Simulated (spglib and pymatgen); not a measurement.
Space group P-4m2 (No. 115); a = b = 4.4999 Å, c = 6.3264 Å, α = β = γ = 90.00°

```csv
atom,site,symmetry,x,y,z
Cd,2g,2mm.,0.0000,0.5000,0.2323
Te,1d,-4m2,0.0000,0.0000,0.5000
Se,1b,-4m2,0.5000,0.5000,0.0000
```

Problem. Decompose the zone-centre vibrations into irreducible representations and say which are IR or Raman active.

Solution. Point group -42m, 4 atoms in the primitive cell, 12 modes. Γ = A1 + 3B2 + 4E. Acoustic: B2 + E. IR active: 2B2 + 3E. Raman active: A1 + 2B2 + 3E. Silent: none. (Labels as in phonopy's character tables, standard setting.)

Problem. Can this crystal be polar, piezoelectric or chiral, and how many independent tensor components has it?

Solution. 
| Property | Value |
|---|---|
| Point group | -42m |
| Centre of inversion | no |
| Chiral (Sohncke) group | no |
| Spontaneous polarisation | forbidden |
| Dielectric tensor | 2 independent; non-zero ε11, ε22, ε33 |
| Piezoelectric tensor | 2 independent; non-zero d15, d24, d31, d32 |
| Elastic tensor | 6 independent; non-zero C11, C12, C13, C22, C23, C33, C44, C55, C66 |

(Cartesian frame: a along x, b in the xy plane; Voigt indices.)

Coordinates from mp-1226952 of the Materials Project (computed, not measured). (spglib and pymatgen; tolerance 0.01 Å.)
